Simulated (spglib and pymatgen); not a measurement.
CoNiP: one structure

```
CELL_PARAMETERS angstrom
      5.74712     0.00000     0.00000
     -2.87356     4.97715     0.00000
      0.00000     0.00000     3.31403
ATOMIC_POSITIONS crystal
  Co 0.00000 0.73845 0.00000
  Co 0.73845 0.00000 0.00000
  Co 0.26155 0.26155 0.00000
  Ni 0.00000 0.39506 0.50000
  Ni 0.39506 0.00000 0.50000
  Ni 0.60494 0.60494 0.50000
  P  0.33333 0.66667 0.00000
  P  0.66667 0.33333 0.00000
  P  0.00000 0.00000 0.50000
```

Compute the reciprocal basis b1, b2, b3 (a_i·b_j = 2π δ_ij).

rows in 1/Å:
```
1.0933  0.6312  0.0000
0.0000  1.2624  0.0000
0.0000  0.0000  1.8959
```

Zone volume 2.617 Å⁻³.

Reduce the Γ-centred 5×5×7 Monkhorst–Pack mesh by symmetry and time reversal: how many points are left?

20 of 175.

Coordinates from mp-1226037 of the Materials Project (computed, not measured). Worked out with spglib and pymatgen to 0.01 Å.
